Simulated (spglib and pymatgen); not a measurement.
CeGa$_{3}$Ag: one structure

Space group I-4m2 (No. 119); a = b = 4.3458 Å, c = 10.8246 Å, α = β = γ = 90.00°

```
atom  site  symmetry       x       y       z
----  ----  --------  ------  ------  ------
Ce      2a      -4m2  0.0000  0.0000  0.0000
Ga      4e      2mm.  0.0000  0.0000  0.3867
Ga      2c      -4m2  0.0000  0.5000  0.2500
Ag      2d      -4m2  0.5000  0.0000  0.2500
```

**Question.** Which lines does a powder of this crystal give with Co Kα radiation (λ = 1.79026 Å)?

**Answer.** Simulated powder pattern, Co Kα, λ = 1.79026 Å (kinematic, ideal powder, no thermal factors, no anomalous dispersion; the 30 strongest lines at most, above 1 %, up to 2θ = 90°):

```csv
2θ (°),I/Imax (%),hkl
19.04,1.0,(002)
25.65,5.4,(101)
33.87,5.8,(110)
37.62,45,(103)
38.63,7.2,(004)
39.14,100,(112)
48.65,50,(200)
52.30,13,(114)
55.02,24,(105)
55.80,1.3,(211)
63.09,20,(213)
63.78,6.7,(204)
70.25,10,(116)
71.27,16,(220)
75.82,1.4,(107)
76.48,18,(215)
80.31,1.2,(206)
81.29,1.1,(310)
82.84,4.9,(008)
83.50,4.8,(303)
84.12,3.2,(224)
84.45,23,(312)
```

The structure is the DFT-relaxed one (GGA, GGA+U or r2SCAN) of Materials Project entry mp-1226621. Analysis: spglib and pymatgen, 0.01 Å.
